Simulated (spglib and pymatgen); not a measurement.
Total pair distribution g(r) of the ideal crystal, all pairs weighted alike, broadened by a Gaussian of σ = 0.08 Å:

```tsv
r (Å)	g(r)
2.4	0.00
2.5	0.13
2.6	1.44
2.7	3.33
2.8	1.67
2.9	0.18
3.0	0.00
3.1	0.00
3.2	0.00
3.3	0.07
3.4	0.48
3.5	0.81
3.6	1.68
3.7	3.99
3.8	6.15
3.9	3.77
4.0	0.55
4.1	0.02
4.2	0.00
4.3	0.01
4.4	0.17
4.5	1.09
4.6	1.46
4.7	0.41
4.8	0.04
4.9	0.28
5.0	0.80
5.1	0.50
5.2	0.38
5.3	1.49
5.4	2.40
5.5	1.08
5.6	0.12
5.7	0.00
5.8	0.02
5.9	0.35
6.0	1.54
```

Problem. To which candidate does the pair distribution belong?
A. Cs2YbCl4, I4/mmm (No. 139), a = b = 5.4043 Å, c = 17.4145 Å, α = β = γ = 90.00°
B. LiYb2Cl5, C2/c (No. 15), a = 15.1622 Å, b = 6.4864 Å, c = 7.0744 Å, α = γ = 90.00°, β = 95.45°
C. Yb4Cl6O, P6₃mc (No. 186), a = b = 8.9851 Å, c = 6.7815 Å, α = β = 90.00°, γ = 120.00°
D. CsYbS2, P6₃/mmc (No. 194), a = b = 4.2465 Å, c = 15.7190 Å, α = β = 90.00°, γ = 120.00°

Solution. A, Cs2YbCl4, I4/mmm (No. 139), a = b = 5.4043 Å, c = 17.4145 Å, α = β = γ = 90.00°

Other candidates: LiYb2Cl5, DFT-relaxed, Materials Project mp-23421; Yb4Cl6O, DFT-relaxed, Materials Project mp-554831; CsYbS2, DFT-relaxed, Materials Project mp-1080087.

Coordinates from mp-1078265 of the Materials Project (computed, not measured). (spglib and pymatgen; tolerance 0.01 Å.)
